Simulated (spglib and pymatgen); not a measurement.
```cif
data_I48Nb18
_chemical_formula_sum 'Nb18 I48'
_space_group_name_H-M_alt 'R-3m :H'
_space_group_IT_number 166
_space_group_name_Hall '-R 3 2"'
_cell_length_a 7.69883
_cell_length_b 7.69883
_cell_length_c 43.23820
_cell_angle_alpha 90.000
_cell_angle_beta 90.000
_cell_angle_gamma 120.000
loop_
_atom_site_label
_atom_site_type_symbol
_atom_site_symmetry_multiplicity
_atom_site_Wyckoff_symbol
_atom_site_fract_x
_atom_site_fract_y
_atom_site_fract_z
_atom_site_occupancy
Nb1 Nb 18 h 0.07433 0.53716 0.08267 1
I1 I 18 h 0.16768 0.33536 0.12655 1
I2 I 18 h 0.32796 0.16398 0.04707 1
I3 I 6 c 0.00000 0.00000 0.36618 1
I4 I 6 c 0.00000 0.00000 0.21642 1
```

Problem. Decompose the zone-centre vibrations into irreducible representations and say which are IR or Raman active.

Solution. Point group -3m, 22 atoms in the primitive cell, 66 modes. Γ = 8A1g + 3A2g + 11Eg + 3A1u + 8A2u + 11Eu. Acoustic: A2u + Eu. IR active: 7A2u + 10Eu. Raman active: 8A1g + 11Eg. Silent: 3A2g + 3A1u. (Labels as in phonopy's character tables, standard setting.)

Structure: Materials Project mp-27772, relaxed with DFT. Analysis: spglib and pymatgen, 0.01 Å.
